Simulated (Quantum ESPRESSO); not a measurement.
## Quadrupole interaction in Tl3GaF6

```yaml
crystal:
  lattice:
    - [0.00000, 4.48975, 4.48975]
    - [4.48975, 0.00000, 4.48975]
    - [4.48975, 4.48975, 0.00000]
  atoms:
    - { symbol: Tl, position: [0.25000, 0.25000, 0.25000] }
    - { symbol: Tl, position: [0.75000, 0.75000, 0.75000] }
    - { symbol: Tl, position: [0.50000, 0.50000, 0.50000] }
    - { symbol: Ga, position: [0.00000, 0.00000, 0.00000] }
    - { symbol: F, position: [0.78850, 0.21150, 0.21150] }
    - { symbol: F, position: [0.21150, 0.78850, 0.78850] }
    - { symbol: F, position: [0.21150, 0.78850, 0.21150] }
    - { symbol: F, position: [0.78850, 0.21150, 0.78850] }
    - { symbol: F, position: [0.21150, 0.21150, 0.78850] }
    - { symbol: F, position: [0.78850, 0.78850, 0.21150] }
```
The geometry is a computed Materials Project entry, not a measured one. It is Tl3GaF6 in Fm-3m; whether this form has been observed was not checked. Stability against distortions was not tested. Forces on the atoms reach 0.28 eV/Å at this level.

Convention: |Vzz| is the largest principal value, η_Q = (Vxx − Vyy)/Vzz, |C_Q| = |eQVzz/h|. Cores are frozen. Against all-electron runs on small test molecules, this scheme's |Vzz| missed by −6 to +4 % (−29 % in KF) on F.

Quadrupole moments taken as inputs (sizes, barn, from the tables of PySCF and pymatgen): ⁶⁹Ga 0.171.

**Question.** What do the calculations give at each independent site (field gradients by PBE PAW (JTH datasets; density from pw.x of a modified build of Quantum ESPRESSO, gradients reconstructed from it by a script), 22.5 Ha, k-mesh 5×5×5 through Γ)?

**Answer.** 
```json
[
 {"site": "Tl1 (atoms 1, 2)", "site symmetry": "-43m", "Vzz (10²¹ V/m²)": "0", "η_Q": "–", "∣C_Q∣ (MHz)": "–"},
 {"site": "Tl2 (atom 3)", "site symmetry": "m-3m", "Vzz (10²¹ V/m²)": "0", "η_Q": "–", "∣C_Q∣ (MHz)": "–"},
 {"site": "Ga (atom 4)", "site symmetry": "m-3m", "Vzz (10²¹ V/m²)": "0", "η_Q": "–", "∣C_Q∣ (MHz)": "0 (⁶⁹Ga)"},
 {"site": "F (atoms 5, 6, 7, 8, 9, 10)", "site symmetry": "4mm", "Vzz (10²¹ V/m²)": "8.23", "η_Q": "0.00", "∣C_Q∣ (MHz)": "–"}
]
```
